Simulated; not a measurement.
# Optical spectrum of Al2InN3 (Cmc2_1) with electron-hole interaction, part 2 of 2

Wanted: the optical gap of Al2InN3 (Cmc2_1), as against its quasiparticle gap.

G0W0 and the Bethe-Salpeter equation on PBE, plane waves, PAW. Known limits of the many-body steps: not at the basis limit; no spin-orbit coupling; bindings not settled in the k mesh.

So far. Step 2 (G0W0 for the gap opening): The gap on the mesh goes from 2.29 eV to 3.52 eV, a correction of +1.23 eV. Between the two edge states, bare exchange in place of the xc potential would open the gap by 7.66 eV, and correlation takes back 6.43 eV.

## 3. The Bethe-Salpeter equation

Optical absorption needs the electron-hole interaction, solved here in a basis of vertical transitions on the mesh. The screening is rebuilt for this mesh, statically, with 231 empty bands and 150 eV, which need not match the G0W0 run that gave the shift.

This step: Bethe-Salpeter equation with static RPA screening on PBE, plane waves, PAW; PAW set soft_1.

Contents of input.yaml:

```yaml
crystal:
  lattice:
    - [4.8800190524, -2.8055151375, 0.0]
    - [4.8800190524, 2.8055151375, 0.0]
    - [0.0, 0.0, 5.1994618]
  atoms:
    - { symbol: Al, position: [0.00854286, 0.33490025, 0.99162672] }
    - { symbol: Al, position: [0.66509975, 0.99145714, 0.99162672] }
    - { symbol: Al, position: [0.99145714, 0.66509975, 0.49162672] }
    - { symbol: Al, position: [0.33490025, 0.00854286, 0.49162672] }
    - { symbol: In, position: [0.32191553, 0.67808447, 0.98638376] }
    - { symbol: In, position: [0.67808447, 0.32191553, 0.48638376] }
    - { symbol: "N", position: [0.03698256, 0.33358057, 0.35579997] }
    - { symbol: "N", position: [0.66641943, 0.96301744, 0.35579997] }
    - { symbol: "N", position: [0.96301744, 0.66641943, 0.85579997] }
    - { symbol: "N", position: [0.33358057, 0.03698256, 0.85579997] }
    - { symbol: "N", position: [0.29809134, 0.70190866, 0.40676283] }
    - { symbol: "N", position: [0.70190866, 0.29809134, 0.90676283] }
kpoints:
  mp_grid: { grid: [6, 6, 4] }
hamiltonian:
  xc: pbe
  pseudopotentials: { kind: paw, paw: { folder: soft_1 } }
scf:
  occupations: { method: fixed }
gw:
  n_empty_bands: 231
  ecut_chi: 150
  qp_bands: [v1, c1]
  qp_kpoints: []
  bse:
    transition_bands: [v7, c8]
    qp_source: scissors
    spin: both
    broadening: 0.15
    e_max: 10
    de: 0.1
    n_excitons: 12
    scissors: 1.227
```

The run is started by

```bash
dft run input.yaml --threads 2 --pin off --max-ram 92160MiB --backend cuda --events-out ev --progress --plain --runs-dir out --devices 1 --max-vram 13GiB
```

Numbers of over 12 decimals in the logs are rounded to 6 here.

The log of the run:

```text
GPUs: using 1 of 1 available (devices: 1).
[...]
GPU FFT provider: cuFFT
GPU libraries: cuBLAS 13.8.2, cuFFT 12.4.0, cuSOLVER 12.3.4
Crystal: 12 atoms, lattice volume = 142.371 Å³
Basis set: ecut = 420 eV, 2793 PW (Γ)
Bands: 46, of which v1, the nominal top of the filled ones, is band 34 counted from 1 (33 counted from 0)
Symmetry: 4 space group operations
[...]
k-points: 39 of 144 (time reversal used)
[...]
GPU buffer pool allocated for 57600 grid points (all kernels)
[...]
SCF iter   1: F=—  HF=-15666.434879 eV  |F-HF|=—  |Δ(HF+E_count)|=         —  Δρ=1.13e-1  dr2=2.20e1  ethr=3.10e-3  ⟨swp⟩=5.0  Hψ=6104  notcnv=0  defer=379
[...]
SCF iter   9: F=-15660.232440 eV  HF=-15660.232440 eV  |F-HF|=9.36e-9  |Δ(HF+E_count)|=   5.88e-7  Δρ=2.78e-6  dr2=9.10e-9  ethr=1.47e-10  ⟨swp⟩=12.9  Hψ=8236  notcnv=0
SCF 1 converged in 9 iterations: F = -15660.232440 eV  dr2 = 9.10e-9
[...]
NSCF: frozen V_eff on 39 k-points, pencils in batches of 32, up to order 184
[...]
NSCF: frozen V_eff on 39 k-points
G₀W₀ screening: q 1/39
[... further progress lines ...]
BSE kernel: spin channel 1/2
BSE solve: spin channel 1/2
BSE kernel: spin channel 2/2
BSE solve: spin channel 2/2
[...]
SCF converged after 9 iterations
Free energy (F): -15660.232440 eV
[...]
Internal energy: -15660.232440 eV  (E = F + TS)
E sigma→0 (E₀):  -15660.232440 eV
Fermi energy:    8.246112 eV
[...]
--- Band table (eV; the first three rows and the last of 39) ---
  k-point 0: bands = [... 30 lower, 7.6265, 8.1739, 8.1811, 8.2461, 10.5384, 12.7805, 13.5116, 13.8778, ... 8 higher]
  k-point 1: bands = [... 30 lower, 7.6928, 7.8019, 8.0637, 8.1100, 11.4284, 12.9158, 14.1790, 14.3990, ... 8 higher]
  k-point 2: bands = [... 30 lower, 7.8501, 7.8501, 8.1150, 8.1150, 12.6473, 12.6473, 15.0665, 15.0665, ... 8 higher]
  k-point 38: bands = [... 30 lower, 7.3306, 7.3306, 7.6331, 7.6331, 12.9714, 12.9714, 13.9124, 13.9124, ... 8 higher]
--- G₀W₀: static screening alone, 144 q-points, 231 empty bands' worth ---
[...]
bands read: the sum over 265 bands ends inside a degenerate multiplet in 13 slots, whose members it reads at an even weight; the widest, k=2: bands 265 to 266 (counted from 1) at 1/2 each
  no quasiparticle row is asked (gw.qp_kpoints: []): no self-energy is formed
--- BSE, the full Hamiltonian: transition bands 28..42 (1-based), QP source scissors Δ = 1.2270 eV, η = 0.1500 eV ---
  direct gap over the transition bands E_g = 3.5193 eV
  independent-particle ε₂ (isotropic): the first peak in photon energy that reaches 0.5 of the largest value on the photon grid stands at 5.8000 eV
  singlet: D = 8352 transitions (at most N_k N_v N_c = 144·8·8), matrices of 279.04 MB by symmetry, their asymmetry as assembled 5.54e-18
    solver: dense (8352 poles)
    ε₂ (isotropic): the first peak in photon energy that reaches 0.5 of the largest value on the photon grid stands at 4.6000 eV
    lowest excitons Ω (binding E_g − Ω): Ω1 = 3.2606 eV (0.2587 eV) Ω2 = 3.3308 eV (0.1885 eV) Ω3 = 3.3386 eV (0.1807 eV)
  triplet (exchange-off; dark — its exciton energies are the physical product): D = 8352 transitions (at most N_k N_v N_c = 144·8·8), matrices of 279.04 MB by symmetry, their asymmetry as assembled 5.54e-18
    solver: dense (8352 poles)
[...]
```

Elapsed: 2.5 min, on 1 × NVIDIA H100 80GB HBM3 (shared by 6 runs) with 2 threads of AMD EPYC 7R13 (Zen 3), shared host; peak memory 3.5 GiB; 4.6 min of CPU time.

bse_excitons_triplet.tsv:

```text
# bse excitons: channel = triplet (dark — its exciton energies are the physical product), n_excitons = 12 (ranked ascending in energy_ev)
# transition_bands = [28, 42] (1-based inclusive; [v7, c8]), kernel dimension D = 8352 (at most N_k N_v N_c = 144 x 8 x 8), memory of the matrices that symmetry leaves = 279035360 bytes
# qp_source = scissors, shift_ev = 1.227000
# broadening_ev = 0.150000
# hamiltonian = full (excitation and de-excitation coupled)
# exchange_cutoff = none
# solver = dense
# direct_gap_ev = 3.519260
# matrix_asymmetry = 5.543009e-18
# rank	energy_ev	weight_ang2	binding_ev
1	3.249551	6.683798e0	0.269709
2	3.319372	5.766713e0	0.199888
3	3.327588	5.211420e0	0.191672
4	3.736084	1.299414e1	-0.216824
5	3.827308	6.198851e-2	-0.308048
6	3.843310	6.162501e-1	-0.324050
7	3.856685	9.856698e0	-0.337425
8	3.869241	6.731483e-3	-0.349981
9	3.877446	0.000000e0	-0.358186
10	3.881896	8.892431e0	-0.362636
11	3.901470	5.392727e-2	-0.382210
12	3.904818	0.000000e0	-0.385558
```

This step gave:

* RPA ε∞ on this mesh (eigenvalues): 5.073, 5.103, 5.337
* lowest singlet exciton: 3.261 eV
* binding of the lowest state below the direct gap: 0.2587 eV
* first strong exciton (over a fiftieth of the strongest listed): 3.261 eV
* direct gap of the transition levels: 3.519 eV
* transitions in the window: 8352
* lowest triplet exciton: 3.250 eV
* triplet binding: 0.2697 eV

The binding is 0.90 times the screened Coulomb term of one mesh cell (0.29 eV), so it is not shown settled.

The lowest singlet stands at 3.261 eV, 0.259 eV under the least direct gap on its mesh.

Singlet. Exciton lines, with heights relative to the strongest:

```
position (eV)                   label  weight, relative
        3.261        binding 0.259 eV                53
        3.331        binding 0.188 eV                43
        3.339        binding 0.181 eV                39
        3.766  0.247 eV above the gap               100
        3.829  0.310 eV above the gap               0.1
        3.845  0.326 eV above the gap               0.5
        3.881  0.362 eV above the gap               0.1
        3.886  0.367 eV above the gap                62
        3.891  0.371 eV above the gap               0.0
        3.902  0.382 eV above the gap               0.6
        3.905  0.386 eV above the gap               0.0
        3.910  0.390 eV above the gap                56
```

Labels count from the least direct gap. A state built on deeper or higher bands can be bound though it lies near or above that gap.

The ε₂ has structure finer than the step of the table below, so its rows give means over 0.25 eV, whole bins alone (the curve runs from 0 to 10 eV). Peaks (eV: height): BSE xx 4.600: 2.86, 6.100: 6.13; BSE yy 3.900: 2.52, 4.600: 3.36, 5.900: 5.06, 7.100: 4.96; BSE zz 3.800: 3.40, 4.500: 5.33, 5.000: 5.32, 6.300: 5.21; no interaction, no local fields xx 5.000: 2.47, 7.000: 6.14; no interaction, no local fields yy 4.900: 2.79, 5.800: 4.38, 8.300: 6.89.

Lorentzian half-width 0.15 eV; transition window only. Limits: finite bands, cutoff and mesh; no spin-orbit coupling; exciton not shown settled in the k mesh. The ε₂ by photon energy; means over each step:

```
photon energy (eV)   BSE xx   BSE yy   BSE zz  no interaction, no local fields xx  no interaction, no local fields yy  no interaction, no local fields zz
              0.25  0.00515  0.00571  0.00700                             0.00370                             0.00395                             0.00448
              0.50   0.0105   0.0116   0.0143                             0.00750                             0.00800                             0.00909
              0.75   0.0162   0.0179   0.0221                              0.0115                              0.0123                              0.0139
              1.00   0.0224   0.0250   0.0309                              0.0158                              0.0168                              0.0192
              1.25   0.0296   0.0330   0.0411                              0.0205                              0.0219                              0.0251
              1.50   0.0382   0.0427   0.0536                              0.0259                              0.0277                              0.0318
              1.75   0.0489   0.0548   0.0696                              0.0322                              0.0345                              0.0399
              2.00   0.0631   0.0709   0.0915                              0.0399                              0.0428                              0.0498
              2.25   0.0832   0.0939    0.124                              0.0497                              0.0535                              0.0628
              2.50    0.116    0.131    0.180                              0.0632                              0.0681                              0.0811
              2.75    0.179    0.204    0.299                              0.0835                              0.0902                               0.110
              3.00    0.370    0.426    0.723                               0.121                               0.131                               0.168
              3.25     1.03     1.17     1.67                               0.225                               0.245                               0.349
              3.50     1.02     1.15     1.66                               0.585                               0.627                               0.779
              3.75     1.33     1.65     2.88                               0.586                               0.623                               0.755
              4.00     1.81     2.11     1.78                               0.710                               0.825                                1.63
              4.25     1.93     2.40     1.99                                1.10                                1.20                                1.54
              4.50     2.39     2.94     4.61                                1.12                                1.28                               0.867
              4.75     2.17     2.47     4.44                                1.56                                1.91                                1.55
              5.00     1.93     3.00     4.97                                2.18                                2.32                                2.33
              5.25     2.56     3.83     3.79                                1.70                                1.90                                2.70
              5.50     3.37     3.64     3.26                                2.01                                2.62                                3.99
              5.75     4.49     4.31     4.02                                2.72                                3.95                                4.92
              6.00     5.76     4.79     4.80                                3.48                                3.73                                4.17
              6.25     5.75     4.42     5.05                                3.93                                3.85                                4.75
              6.50     5.46     4.43     4.67                                4.73                                4.47                                5.36
              6.75     4.62     4.20     4.94                                5.51                                4.85                                5.32
              7.00     4.69     4.64     4.72                                6.06                                4.52                                5.00
              7.25     4.45     4.77     4.13                                5.92                                4.51                                4.85
              7.50     3.86     4.42     3.55                                5.32                                4.76                                4.98
              7.75     3.65     4.54     3.28                                5.12                                5.03                                4.82
              8.00     3.23     4.26     3.13                                5.01                                5.37                                4.15
              8.25     2.74     3.04     2.87                                4.53                                6.45                                3.88
              8.50     2.35     2.45     2.90                                3.99                                5.73                                3.61
              8.75     2.14     2.05     2.90                                3.36                                4.44                                3.45
              9.00     1.96     1.82     2.01                                2.82                                3.32                                3.54
              9.25     1.76     1.55     1.52                                2.69                                2.53                                3.70
              9.50     1.28     1.20     1.36                                2.61                                2.45                                2.99
              9.75    0.972    0.912     1.17                                2.28                                2.21                                2.42
```

Lorentzian half-width 0.15 eV; transition window only. ε₁ against photon energy:

```
photon energy (eV)  BSE xx  BSE yy   BSE zz  no interaction, no local fields xx  no interaction, no local fields yy  no interaction, no local fields zz
               0.0    3.14    3.28     3.54                                3.02                                3.13                                3.28
               0.5    3.15    3.30     3.56                                3.03                                3.14                                3.29
               1.0    3.21    3.36     3.64                                3.07                                3.18                                3.34
               1.5    3.31    3.47     3.77                                3.14                                3.25                                3.42
               2.0    3.47    3.65     4.01                                3.25                                3.37                                3.55
               2.5    3.75    3.97     4.42                                3.41                                3.55                                3.76
               3.0    4.32    4.62     5.34                                3.69                                3.84                                4.12
               3.5    3.97    4.30     5.18                                4.17                                4.35                                4.53
               4.0    3.88    4.16     4.01                                4.39                                4.65                                5.23
               4.5    4.33    4.53     5.92                                4.51                                4.76                                4.52
               5.0    4.41    4.74     2.91                                3.97                                3.84                                5.02
               5.5    4.78    3.29     2.73                                4.62                                5.11                                5.46
               6.0    3.76    2.20     2.61                                4.61                                3.41                                3.12
               6.5   0.984    1.53     1.22                                4.31                                3.54                                2.72
               7.0   0.459    1.51  -0.0962                                2.47                                2.44                                1.39
               7.5  -0.657  0.0152   -0.630                               0.510                                2.07                               0.936
               8.0   -1.15   -1.67   -0.786                              -0.286                                1.52                              -0.366
               8.5   -1.22   -1.66   -0.676                               -1.18                               -1.97                              -0.362
               9.0   -1.16   -1.32    -1.78                               -1.32                               -2.49                              -0.424
               9.5   -1.37   -1.34    -1.33                               -1.36                               -1.76                               -1.78
              10.0   -1.05  -0.997    -1.24                               -2.09                               -2.12                               -1.73
```

## 4. What came out

```json
{
  "direct gap of the transition levels": "3.519 eV",
  "lowest singlet exciton": "3.261 eV (not shown settled in the k mesh)",
  "binding of the lowest state below the direct gap": "0.259 eV (not shown settled in the k mesh)",
  "first strong exciton (over a fiftieth of the strongest listed)": "3.261 eV (not shown settled in the k mesh)",
  "lowest triplet exciton": "3.250 eV (not shown settled in the k mesh)",
  "BSE settings": "6×6×4 mesh, bands v7 to c8, scissors 1.227 eV, screening to 150 eV, broadening 0.15 eV",
  "known limits": "not at the basis limit; no spin-orbit coupling"
}
```

What this shows: The lowest singlet lies at 3.261 eV, 0.259 eV below the direct gap of 3.519 eV and is bright. The lowest triplet lies 11 meV below the lowest singlet; electron-hole exchange lifts the singlet. Averaged over the axes and within the window, the tallest peak of ε₂ lies at 6.8 eV without the electron-hole interaction and at 6.0 eV with it (not always the same feature), and its height goes from 5.3 to 5.2; the share of the area under ε₂ that lies below the direct gap goes from 1 % (broadening alone) to 4 %. One cell of this mesh carries a screened Coulomb term of about 0.29 eV (Madelung constant of a cube times e² over ε∞ and the supercell's size, a rough estimate for this lattice), and the binding is 0.90 times that, so much of it may be the mesh's own, and it is not shown settled. A rigid shift treats all transitions alike. In the G0W0 table the openings from the upper filled bands to the empty bands at the same k run from +1.07 to +1.52 eV (median +1.32), where the shift is +1.23 eV, so peaks stand off by such differences. Screening is static and electronic alone, with no phonons, and the spectrum holds only transitions inside the band window. The many-body steps are scalar-relativistic: spin-orbit coupling is not in them.

[Paths, hosts, dates, memory and timing lines, banners, echoed tables and standing remarks are left out of the program output.]

[Logs are printed without paths, hosts, clocks, repeated set-up lines and the standing remarks that a program may print on its own settings, such as how far it seeks lower states.]

[Runs of the session that timed out or met a known fault of the program may be left out.]

[Cells called generated may have been cut or substituted from an entry of the Crystallography Open Database or the Materials Project.]

[Hosts, paths, dates, database ids (printed as entryN), source tags and the programs' standing remarks are cut or masked in the printed files.]
